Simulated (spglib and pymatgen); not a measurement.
CsTa(PO4)2 in C2/m

Space group C2/m (No. 12); a = 8.845 Å, b = 5.291 Å, c = 9.017 Å, α = γ = 90.00°, β = 93.28°

```
atom  site  symmetry       x       y       z
----  ----  --------  ------  ------  ------
Cs      2c       2/m  0.5000  0.5000  0.5000
Ta      2a       2/m  0.0000  0.0000  0.0000
P       4i         m  0.3551  0.0000  0.1918
O       4i         m  0.2086  0.0000  0.0848
O       8j         1  0.4486  0.2366  0.1459
O       4i         m  0.3239  0.0000  0.3524
```

Q: Decompose the zone-centre vibrations into irreducible representations and say which are IR or Raman active.

A: Point group 2/m, 12 atoms in the primitive cell, 36 modes. Γ = 9Ag + 6Bg + 8Au + 13Bu. Acoustic: Au + 2Bu. IR active: 7Au + 11Bu. Raman active: 9Ag + 6Bg. Silent: none. (Labels as in phonopy's character tables, standard setting.)

Structure: Materials Project mp-559118, relaxed with DFT. Worked out with spglib and pymatgen to 0.01 Å.
